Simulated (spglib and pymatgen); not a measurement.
Space group Immm (No. 71); a = 4.236 Å, b = 5.361 Å, c = 8.377 Å, α = β = γ = 90.00°

```csv
atom,site,symmetry,x,y,z
Sm,4i,mm2,0.0000,0.0000,0.2988
Ga,2b,mmm,0.5000,0.0000,0.0000
Ni,4g,m2m,0.0000,0.2629,0.0000
```

Describe the stacking of atomic layers parallel to (001) and the surface mesh of an ideal cut.

Surface mesh 4.236 Å × 5.361 Å, angle 90.0°, area 22.71 Å². The stacking repeats (up to a lateral shift) every 4.188 Å. Layers (atoms within 0.1 Å grouped), per mesh:

| layer | height (Å) | atoms | gap to next (Å) |
|---|---|---|---|
| 1 | 0.00 | Sm | 0.82 |
| 2 | 0.82 | Sm | 1.69 |
| 3 | 2.50 | Ga Ni2 | 1.69 |

Coordinates from mp-1206871 of the Materials Project (computed, not measured). By spglib and pymatgen, symprec 0.01 Å.
